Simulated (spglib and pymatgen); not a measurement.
Simulated powder pattern, Fe Kα, λ = 1.93735 Å (kinematic, ideal powder, no thermal factors, no anomalous dispersion; the 14 strongest lines at most, above 1 %, up to 2θ = 90°):

| 2θ (°) | I/Imax (%) |
|---|---|
| 36.52 | 14 |
| 36.68 | 18 |
| 38.44 | 49 |
| 39.08 | 22 |
| 42.37 | 62 |
| 43.59 | 100 |
| 44.08 | 48 |
| 44.94 | 14 |
| 46.62 | 24 |
| 49.13 | 19 |
| 57.83 | 10 |
| 59.99 | 28 |
| 66.81 | 13 |
| 76.17 | 25 |

Pick the candidate that matches the pattern.
(A) LuTlTe2, R-3m, hexagonal axes (No. 166), a = b = 4.3750 Å, c = 24.3981 Å, α = β = 90.00°, γ = 120.00°
(B) LuAl2Pd5, I4/mmm (No. 139), a = b = 4.1136 Å, c = 14.9393 Å, α = β = γ = 90.00°
(C) Co(TePd)2, Ibam (No. 72), a = 6.2986 Å, b = 11.1508 Å, c = 5.2159 Å, α = β = γ = 90.00°
(D) Lu7(TePd)2, Imm2 (No. 44), a = 3.8755 Å, b = 15.2072 Å, c = 9.4734 Å, α = β = γ = 90.00°

D, Lu7(TePd)2, Imm2 (No. 44), a = 3.8755 Å, b = 15.2072 Å, c = 9.4734 Å, α = β = γ = 90.00°

Other candidates: LuAl2Pd5, DFT-relaxed, Materials Project mp-1025564; LuTlTe2, DFT-relaxed, Materials Project mp-1017508; Co(TePd)2, DFT-relaxed, Materials Project mp-12465.

Structure: Materials Project mp-11753, relaxed with DFT. (spglib and pymatgen; tolerance 0.01 Å.)
